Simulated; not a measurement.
The crystal is Si2WN4 (MoSi2N4 type monolayer).

The cell holds 7 atoms: 1 W, 4 N and 2 Si. Cell: a = 2.883 Å, b = 2.883 Å, c = 37.100 Å, α = 90.0°, β = 90.0°, γ = 120.0°. It derives from N4Si2W1. Vacuum lies along c.

```xyz
7
Lattice="2.8833 0.0000 0.0000 -1.4417 2.4970 0.0000 0.0000 0.0000 37.1000" Properties=species:S:1:pos:R:3
W     0.0000    0.0000   18.5500
N     0.0000    1.6647   19.7926
N     0.0000    1.6647   17.3074
Si    0.0000    1.6647   21.5278
Si    0.0000    1.6647   15.5722
N     1.4417    0.8323   22.0355
N     1.4417    0.8323   15.0645
```

The structure was relaxed with PBEsol-D3(BJ). In the band run's own cell and settings the largest force is 0.08 eV/Å. The runs that relaxed it are not among those shown. Spin-orbit coupling is left out unless a run names it.

Gaps computed with an electronic-structure code without a self-energy: PBEsol 2.09 eV.

Q: What gap should G0W0 on PBEsol give (9×9×1 mesh, 317 empty bands, screening to 65 eV, PAW set soft_1 files)?

About 3.05 eV: on its mesh the run moves the gap from 2.09 eV by +0.96 eV. Bands and cutoff are finite, so the gap is not at the basis limit. The miss can reach some tenths of an eV and take either sign; the mesh is an error of its own. The mesh in the plane is coarse for a sheet; gap and any exciton binding can still move on denser ones. The many-body steps are scalar-relativistic: spin-orbit coupling is not in them.

Wall times in the study that this comes from, which may hold more runs than are used here (PBEsol, Si2WN4, 7 atoms, k-mesh 9×9×1, cutoff 420 eV), all on 1 × NVIDIA H100 80GB HBM3 (shared by up to 6 runs) with 2 threads of AMD EPYC 7R13 (Zen 3), shared host:

| run | empty bands | screening cutoff | frequencies | wall time |
| --- | --- | --- | --- | --- |
| SCF and bands | – | – | – | 9.7 s |
| G0W0 | 317 | 65 eV | contour deformation | 53 s |

[Paths, hosts, dates, memory and timing lines, banners, echoed tables and standing remarks are left out of the program output.]

[Logs are printed without paths, hosts, clocks, repeated set-up lines and the standing remarks that a program may print on its own settings, such as how far it seeks lower states.]

[Runs of the session that timed out or met a known fault of the program may be left out.]

[Cells called generated may have been cut or substituted from an entry of the Crystallography Open Database or the Materials Project.]

[Hosts, paths, dates, database ids (printed as entryN), source tags and the programs' standing remarks are cut or masked in the printed files.]
